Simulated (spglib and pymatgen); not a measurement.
# K2SmCl5 structure problem

K2SmCl5: orthorhombic, a = 12.7394 Å, b = 8.6531 Å, c = 7.9681 Å, α = 90.00°, β = 90.00°, γ = 90.00°.

**Question.** Give the spacings of the planes (-1 2 2) and (3 2 -1) and the angle between them.

**Answer.** d(-1 2 2) = 2.856 Å, d(3 2 -1) = 2.833 Å, angle between normals 88.4°; both lie in the zone [-6 5 -8].

**Question.** Give the spacings of the planes (231) and (3 -2 1) and the angle between them.

**Answer.** d(231) = 2.495 Å, d(3 -2 1) = 2.833 Å, angle between normals 101.2°; both lie in the zone [5 1 -13].

**Question.** Compute d for (-2 -1 3) and (122) and their interplanar angle.

**Answer.** d(-2 -1 3) = 2.359 Å, d(122) = 2.856 Å, angle between normals 68.1°; both lie in the zone [-8 7 -3].

Structure: Materials Project mp-1211774, relaxed with DFT. By spglib and pymatgen, symprec 0.01 Å.
